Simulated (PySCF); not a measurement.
Gas-phase reaction: 2 AlH₃ → Al₂H₆

Method: PySCF energies plus ideal-gas RRHO corrections (1 bar). † marks an energy on the PBE0/def2-TZVP geometry and frequencies. All species are closed-shell singlets. AlH₃, Al₂H₆: computed as isolated molecules; such fragments, hydroxides, amides, oligomers or adducts are transient or little studied in the gas.

M06-2X/def2-TZVP† gives ΔH°(298 K) = -152 kJ.

### Question
What do PBE0/def2-QZVP†, BLYP/def2-TZVP†, r2SCAN/def2-TZVP† give?

### Answer
PBE0/def2-QZVP†: -151 kJ; BLYP/def2-TZVP†: -120 kJ; r2SCAN/def2-TZVP†: -158 kJ. For scale, ΔH°(298 K) is -152 kJ at this level, -142 kJ at ωB97M-V/def2-TZVP†, and runs from -183 to -98 kJ over the 19 levels computed.
